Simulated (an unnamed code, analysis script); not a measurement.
## ThMn2Si2: anisotropy, cost against accuracy

Aim: the energy of ThMn2Si2 against the direction of its moments, and how it hangs on mesh and method.

Method: PBE, PAW set soft_2, in the unnamed code.

Report form: the programs' logs are mostly left out.

In doubt: warnings of the run leave room for a lower electronic state (step 3), so energies may not be the lowest and differences between runs may mislead.

**1. The structure**

The structure is tetragonal, space group I4/mmm (No. 139). The conventional cell has a = 3.998 Å, b = 3.998 Å, c = 10.445 Å, α = 90.00°, β = 90.00°, γ = 90.00°. Th has 8 Si at 3.10 Å and 8 Mn at 3.29 Å nearest. Nearest to Mn lie 4 Si at 2.41 Å and 4 Mn at 2.83 Å and 4 Th at 3.29 Å. Si has 4 Mn at 2.41 Å and 1 Si at 2.54 Å and 4 Th at 3.10 Å nearest. Farther neighbours are not listed.

The cell of this run holds 5 atoms, 2 of them with a starting moment; values «a cell» refer to the cell of the run in question.

**2. Collinear start 1: ferro ++**

The order that a run ends on hangs on its start, so several orders are typed and the lowest is carried on.

Input file input.yaml:

```yaml
crystal:
  lattice:
    - [-1.999, 1.999, 5.2225]
    - [1.999, -1.999, 5.2225]
    - [1.999, 1.999, -5.2225]
  atoms:
    - { symbol: Th, position: [0.0, 0.0, 0.0] }
    - { symbol: Mn, position: [0.75, 0.25, 0.5], spin: 3.5 }
    - { symbol: Mn, position: [0.25, 0.75, 0.5], spin: 3.5 }
    - { symbol: Si, position: [0.3786, 0.3786, 0.0] }
    - { symbol: Si, position: [0.6214, 0.6214, 0.0] }
magnetization:
  spin_polarized: true
kpoints:
  mp_grid: { grid: [8, 8, 8] }
hamiltonian:
  xc: pbe
scf:
  occupations: { method: fermi_dirac, width: 0.03 }
  max_iter: 120
  convergence: { dr2_threshold: 1.0e-08 }
  lower_state_search: "off"
output:
  write_density: true
  write_potential: true
  elf: true
  volumetric_format: npy
```

On the command line:

```console
$ dft run input.yaml --threads 1 --pin off --max-ram 2048MiB --backend cpu --events-out ev --progress --plain --runs-dir out
```

Elapsed: 31 s, on 1 thread of Arm Neoverse V2, shared host; peak memory 0.54 GiB.

It ends ferromagnetic, with 1.87 μB on the largest site.

**3. Collinear start 2: antiferro +-**

A self-consistent run from these starting moments shows which magnetic state they lead to.

input.yaml, the sections that differ from step 2:

```yaml
crystal:
  lattice:
    - [-1.999, 1.999, 5.2225]
    - [1.999, -1.999, 5.2225]
    - [1.999, 1.999, -5.2225]
  atoms:
    - { symbol: Th, position: [0.0, 0.0, 0.0] }
    - { symbol: Mn, position: [0.75, 0.25, 0.5], spin: 3.5 }
    - { symbol: Mn, position: [0.25, 0.75, 0.5], spin: -3.5 }
    - { symbol: Si, position: [0.3786, 0.3786, 0.0] }
    - { symbol: Si, position: [0.6214, 0.6214, 0.0] }
# magnetization, kpoints, hamiltonian, scf: as in step 2
# output: removed
```

The job ended after 51 s (1 thread; peak memory 0.51 GiB).

It ends antiferromagnetic, with 2.14 μB on the largest site.

**4. The collinear states**

```csv
typed order,atoms,final state,energy (meV/atom),largest moment (μB)
ferro ++,5,ferromagnetic,0.00,1.87
antiferro +-,5,antiferromagnetic,64.52,2.14
```

The session goes on from the lowest state with moments found, typed ferro ++.

Spin moment in the atom's sphere by atom:

```csv
atom,spin moment in the atom's sphere (μB)
Th1,-0.02
Mn2,1.87
Mn3,1.87
Si4,-0.06
Si5,-0.06
```

Tables count atoms from 1; parts of the log count from 0.

**5. Denser mesh**

Levels at the Fermi energy are partly filled, so moments and energy differences can hang on the k-mesh, and the state is solved again on a denser one.

input.yaml, the sections that differ from step 3:

```yaml
crystal:
  lattice:
    - [-1.999, 1.999, 5.2225]
    - [1.999, -1.999, 5.2225]
    - [1.999, 1.999, -5.2225]
  atoms:
    - { symbol: Th, position: [0.0, 0.0, 0.0] }
    - { symbol: Mn, position: [0.75, 0.25, 0.5], spin: 1.87 }
    - { symbol: Mn, position: [0.25, 0.75, 0.5], spin: 1.87 }
    - { symbol: Si, position: [0.3786, 0.3786, 0.0] }
    - { symbol: Si, position: [0.6214, 0.6214, 0.0] }
kpoints:
  mp_grid: { grid: [14, 14, 14] }
basis:
  ecutwfc: 420.0
checkpoint:
  read: start
  write: ck
  compress: false
  write_wavefunctions: false
  write_every: 100000
# magnetization, hamiltonian, scf: as in step 3
```

On the command line:

```console
$ dft run input.yaml --threads 4 --pin off --max-ram 8192MiB --backend cpu --events-out ev --progress --plain --runs-dir out
```

Wall time 17 s (4 threads); peak memory 1.1 GiB.

Spin moment in the atom's sphere by atom:

```csv
atom,spin moment in the atom's sphere (μB)
Th1,-0.02
Mn2,1.88
Mn3,1.88
Si4,-0.06
Si5,-0.06
```

The run ends ferromagnetic, with a net moment of 3.79 μB a cell.

The folder named start holds the saved collinear state.

**6. Moments along [001], mesh 10×10×10**

Spin–orbit coupling ties the moments to the lattice. One self-consistent run is made for each direction, alike in all else, and the energies are subtracted.

input.yaml, the sections that differ from step 5:

```yaml
crystal:
  lattice:
    - [-1.999, 1.999, 5.2225]
    - [1.999, -1.999, 5.2225]
    - [1.999, 1.999, -5.2225]
  atoms:
    - { symbol: Th, position: [0.0, 0.0, 0.0] }
    - { symbol: Mn, position: [0.75, 0.25, 0.5], spin: 1.88, spin_axis: [0.0, 0.0, 1.0] }
    - { symbol: Mn, position: [0.25, 0.75, 0.5], spin: 1.88, spin_axis: [0.0, 0.0, 1.0] }
    - { symbol: Si, position: [0.3786, 0.3786, 0.0] }
    - { symbol: Si, position: [0.6214, 0.6214, 0.0] }
kpoints:
  mp_grid: { grid: [10, 10, 10] }
hamiltonian:
  xc: pbe
  noncollinear_xc: locally_collinear
magnetization:
  noncollinear: true
  spin_orbit: true
output:
  hubbard: { sites: [{ species: Mn, l: d }] }
# scf, basis, checkpoint: as in step 5
```

On the command line:

```console
$ dft run input.yaml --threads 1 --pin off --max-ram 2048MiB --backend cpu --events-out ev --progress --plain --runs-dir out
```

Wall time 4.8 min (1 thread); peak memory 1.2 GiB.

It ends ferromagnetic, with 1.87 μB on the largest site. The orbital moment of Mn no. 2 has a size of 0.027 μB.

Orbital moment of the d or f shell by atom:

```csv
atom,x (μB),y (μB),z (μB),size
Mn2,0.0000,0.0000,0.0267,0.0267
Mn3,0.0000,0.0000,0.0267,0.0267
```

**7. Moments along [100], mesh 10×10×10**

input.yaml, the sections that differ from step 6:

```yaml
crystal:
  lattice:
    - [-1.999, 1.999, 5.2225]
    - [1.999, -1.999, 5.2225]
    - [1.999, 1.999, -5.2225]
  atoms:
    - { symbol: Th, position: [0.0, 0.0, 0.0] }
    - { symbol: Mn, position: [0.75, 0.25, 0.5], spin: 1.88, spin_axis: [1.0, 0.0, 0.0] }
    - { symbol: Mn, position: [0.25, 0.75, 0.5], spin: 1.88, spin_axis: [1.0, 0.0, 0.0] }
    - { symbol: Si, position: [0.3786, 0.3786, 0.0] }
    - { symbol: Si, position: [0.6214, 0.6214, 0.0] }
# kpoints, hamiltonian, scf, basis, magnetization, output, checkpoint: as in step 6
```

Elapsed: 7.3 min, on 1 thread; peak memory 1.6 GiB.

It ends ferromagnetic, with 1.87 μB on the largest site, 2.92 meV from the first direction. The orbital moment of Mn no. 2 has a size of 0.046 μB.

For the largest orbital moment of the d or f shell, step 6 gave 0.0267 μB; this run, with direction [100], gives 0.0463 μB (+74 %).

**8. Moments along [110], mesh 10×10×10**

input.yaml, the sections that differ from step 7:

```yaml
crystal:
  lattice:
    - [-1.999, 1.999, 5.2225]
    - [1.999, -1.999, 5.2225]
    - [1.999, 1.999, -5.2225]
  atoms:
    - { symbol: Th, position: [0.0, 0.0, 0.0] }
    - { symbol: Mn, position: [0.75, 0.25, 0.5], spin: 1.88, spin_axis: [0.707107, 0.707107, 0.0] }
    - { symbol: Mn, position: [0.25, 0.75, 0.5], spin: 1.88, spin_axis: [0.707107, 0.707107, 0.0] }
    - { symbol: Si, position: [0.3786, 0.3786, 0.0] }
    - { symbol: Si, position: [0.6214, 0.6214, 0.0] }
# kpoints, hamiltonian, scf, basis, magnetization, output, checkpoint: as in step 7
```

The job ended after 8.4 min (1 thread; peak memory 1.6 GiB).

It ends ferromagnetic, with 1.87 μB on the largest site, 2.91 meV from the first direction. The orbital moment of Mn no. 2 has a size of 0.046 μB.

Between step 6 and this run (direction [110]) the value for the largest orbital moment of the d or f shell moves from 0.0267 μB to 0.0464 μB (+74 %).

**9. Moments along [001], mesh 14×14×14**

The anisotropy is a small difference of large sums over k, so the mesh is changed to 14×14×14.

input.yaml, the sections that differ from step 8:

```yaml
crystal:
  lattice:
    - [-1.999, 1.999, 5.2225]
    - [1.999, -1.999, 5.2225]
    - [1.999, 1.999, -5.2225]
  atoms:
    - { symbol: Th, position: [0.0, 0.0, 0.0] }
    - { symbol: Mn, position: [0.75, 0.25, 0.5], spin: 1.88, spin_axis: [0.0, 0.0, 1.0] }
    - { symbol: Mn, position: [0.25, 0.75, 0.5], spin: 1.88, spin_axis: [0.0, 0.0, 1.0] }
    - { symbol: Si, position: [0.3786, 0.3786, 0.0] }
    - { symbol: Si, position: [0.6214, 0.6214, 0.0] }
kpoints:
  mp_grid: { grid: [14, 14, 14] }
# hamiltonian, scf, basis, magnetization, output, checkpoint: as in step 8
```

The job ended after 13 min (1 thread; peak memory 1.8 GiB).

It ends ferromagnetic, with 1.88 μB on the largest site. The orbital moment of Mn no. 2 has a size of 0.027 μB.

**10. Moments along [110], mesh 14×14×14**

input.yaml, the sections that differ from step 9:

```yaml
crystal:
  lattice:
    - [-1.999, 1.999, 5.2225]
    - [1.999, -1.999, 5.2225]
    - [1.999, 1.999, -5.2225]
  atoms:
    - { symbol: Th, position: [0.0, 0.0, 0.0] }
    - { symbol: Mn, position: [0.75, 0.25, 0.5], spin: 1.88, spin_axis: [0.707107, 0.707107, 0.0] }
    - { symbol: Mn, position: [0.25, 0.75, 0.5], spin: 1.88, spin_axis: [0.707107, 0.707107, 0.0] }
    - { symbol: Si, position: [0.3786, 0.3786, 0.0] }
    - { symbol: Si, position: [0.6214, 0.6214, 0.0] }
# kpoints, hamiltonian, scf, basis, magnetization, output, checkpoint: as in step 9
```

It took 41 min on 1 thread; peak memory 2 GiB.

The run was cut off at the time left to it in the session, and no result is taken from it.

**11. Moments 45 degrees from [001], mesh 14×14×14**

input.yaml, the sections that differ from step 10:

```yaml
crystal:
  lattice:
    - [-1.999, 1.999, 5.2225]
    - [1.999, -1.999, 5.2225]
    - [1.999, 1.999, -5.2225]
  atoms:
    - { symbol: Th, position: [0.0, 0.0, 0.0] }
    - { symbol: Mn, position: [0.75, 0.25, 0.5], spin: 1.88, spin_axis: [0.707107, 0.0, 0.707107] }
    - { symbol: Mn, position: [0.25, 0.75, 0.5], spin: 1.88, spin_axis: [0.707107, 0.0, 0.707107] }
    - { symbol: Si, position: [0.3786, 0.3786, 0.0] }
    - { symbol: Si, position: [0.6214, 0.6214, 0.0] }
# kpoints, hamiltonian, scf, basis, magnetization, output, checkpoint: as in step 10
```

On the command line:

```console
$ dft run input.yaml --threads 2 --pin off --max-ram 4096MiB --backend cpu --events-out ev --progress --plain --runs-dir out
```

Run time: 39 min. Hardware: 2 threads; peak memory 3.8 GiB.

The run was cut off at the time left to it in the session, and no result is taken from it.

The spin–orbit runs not shown (2) differ from those above in the direction alone.

**12. Side runs that gave no result**

| changed | outcome |
| --- | --- |
| none (memory cap of the command) | refused or stopped by the program |

**13. The ladder**

Moments typed 45 degrees from [001] turned away from that direction in at least one run, so that direction is left out.

Directions (Cartesian, up to a sign that does not matter): [001] = (0, 0, 1); [100] = (1, 0, 0); [110] = (0.707, 0.707, 0).

Energies by direction:

```csv
method,basis,mesh,smearing (eV),E [001] (meV/cell),E [100] (meV/cell),E [110] (meV/cell),cost of the runs that converged (core minutes)
self-consistent,PAW,10x10x10,0.03,0,2.924,2.909,38.22
self-consistent,PAW,14x14x14,0.03,0,3.01,-,43.29
```

Atoms are numbered from 1 in the order of the input (the log counts from 0); those that repeat these sizes, with either sign, are left out. Spin and orbital moments of the d and f shells:

```csv
method,basis,mesh,direction,atom,shell spin along it (μB),orbital moment along it (μB)
self-consistent,PAW,10x10x10,[001],Mn no. 2,2.026,0.0267
self-consistent,PAW,10x10x10,[100],Mn no. 2,2.02,0.0463
self-consistent,PAW,10x10x10,[110],Mn no. 2,2.02,0.0464
self-consistent,PAW,14x14x14,[001],Mn no. 2,2.034,0.0272
self-consistent,PAW,14x14x14,[100],Mn no. 2,2.029,0.0458
```

**14. What came out**

| Property | Result |
| --- | --- |
| easy direction among those tried, spin–orbit part | [001] |
| hardest less easiest direction, mesh 10x10x10 | 2.92 meV a cell of 5 atoms |
| orbital moment of Mn no. 2 along its axis, moments [001] | 0.0267 μB |

The easy direction among those tried is [001], by 2.92 meV a cell against the hardest one tried, on the mesh 10x10x10. On Mn no. 2 the orbital moment's part along the typed axis, for moments [001], is parallel to the spin, 1.3 % of it. Only a few collinear orders of small cells were compared at the start, and the real order can be another. Magnetic dipole terms are not in these energies. Point dipoles of the size of the site spins, for a spherical sample, add -0.056 meV for «[100]» and -0.056 meV for «[110]» against «[001]», which leaves the lowest direction as it is. Energies are free energies at a smearing of 0.03 eV, and with partly filled levels differences shift, at times strongly, as the smearing goes to zero. In doubt: the program's search for lower states was switched off, so a lower magnetic state than those reached may exist.

[Logs and program files are shortened in this print: banners, set-up blocks, solver, clock and traceback lines can be left out without a mark of their own.]

[Logs are printed without paths, hosts, clocks, repeated set-up lines and the standing remarks that a program may print on its own settings, such as how far it seeks lower states.]

[Hosts, paths, dates, database ids (printed as entryN), source tags and the programs' standing remarks are cut or masked in the printed files.]
